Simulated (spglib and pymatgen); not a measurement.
## Eu2PBr: a form to analyse

A powder of Eu₂PBr is trigonal.

Simulated powder pattern, Fe Kα, λ = 1.93735 Å (kinematic, ideal powder, no thermal factors, no anomalous dispersion; the 18 strongest lines at most, above 1 %, up to 2θ = 90°):

| 2θ (°) | I/Imax (%) |
|---|---|
| 30.38 | 5.4 |
| 31.19 | 7.5 |
| 31.72 | 30 |
| 36.64 | 100 |
| 39.98 | 13 |
| 47.57 | 6.1 |
| 52.43 | 30 |
| 53.12 | 38 |
| 62.90 | 7.3 |
| 63.21 | 4.9 |
| 65.06 | 3.6 |
| 66.26 | 19 |
| 74.05 | 10 |
| 77.89 | 9.8 |
| 79.17 | 6.9 |
| 87.09 | 4.4 |
| 88.75 | 10 |
| 89.85 | 18 |

### Question
Assign Miller indices and find the cell.

### Answer
Centring R, a = 4.333 Å, b = 4.333 Å, c = 21.617 Å, α = 90.00°, β = 90.00°, γ = 120.00°. Lines: 30.38° (1 0 -1 1), 31.19° (0006), 31.72° (0 1 -1 2), 36.64° (1 0 -1 4), 39.98° (0 1 -1 5), 47.57° (0009), 52.43° (0 1 -1 8), 53.12° (1 1 -2 0), 62.90° (1 1 -2 6), 63.21° (2 0 -2 2), 65.06° (0 0 0 12), 66.26° (0 2 -2 4), 74.05° (1 1 -2 9), 77.89° (2 0 -2 8), 79.17° (1 0 -1 13), 87.09° (1 2 -3 2), 88.75° (1 1 -2 12), 89.85° (2 1 -3 4). The structure behind the pattern has space group R-3m, hexagonal axes (No. 166); the lines alone need not fix it.

Coordinates from mp-613052 of the Materials Project (computed, not measured). (spglib and pymatgen; tolerance 0.01 Å.)
